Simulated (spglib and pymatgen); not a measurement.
Space group P4/mmm (No. 123); a = b = 3.989 Å, c = 9.333 Å, α = β = γ = 90.00°

| atom | site | symmetry | x | y | z |
|---|---|---|---|---|---|
| La | 1a | 4/mmm | 0.0000 | 0.0000 | 0.0000 |
| Bi | 2h | 4mm | 0.5000 | 0.5000 | 0.2784 |
| Cl | 1b | 4/mmm | 0.0000 | 0.0000 | 0.5000 |
| O | 4i | 2mm. | 0.0000 | 0.5000 | 0.1617 |

Task: Which lines does a powder of this crystal give with neutron radiation (λ = 1.5401 Å)?

Result: Simulated powder pattern, neutron, λ = 1.5401 Å (kinematic, ideal powder, no thermal factors, coherent scattering alone; the 30 strongest lines at most, above 1 %, up to 2θ = 90°):

```
2θ (°)  d (Å)  I/Imax (%)    hkl
------  -----  ----------  -----
9.47    9.333          12  (001)
28.66   3.111         5.7  (003)
29.42   3.032         100  (102)
31.69   2.821         5.2  (110)
33.14   2.700          19  (111)
36.59   2.453         5.9  (103)
37.21   2.414         8.3  (112)
43.25   2.090          40  (113)
45.42   1.994          67  (200)
50.72   1.798          66  (114)
54.60   1.679         7.2  (203)
55.05   1.666          66  (212)
59.30   1.557          13  (115)
59.34   1.556         6.7  (006)
59.68   1.548         5.1  (213)
61.05   1.516         6.8  (204)
64.19   1.449          15  (106)
66.19   1.410          37  (220)
73.32   1.290         5.4  (215)
73.67   1.284         4.7  (223)
74.05   1.279          22  (302)
75.03   1.265         5.7  (107)
76.05   1.250          10  (311)
77.78   1.227          19  (206)
78.45   1.218         5.2  (312)
79.29   1.207         4.8  (224)
82.11   1.172          23  (216)
82.41   1.169          31  (313)
87.89   1.110          63  (314)
88.01   1.108          15  (207)
```

The structure is the DFT-relaxed one (GGA, GGA+U or r2SCAN) of Materials Project entry mp-1205991. Worked out with spglib and pymatgen to 0.01 Å.
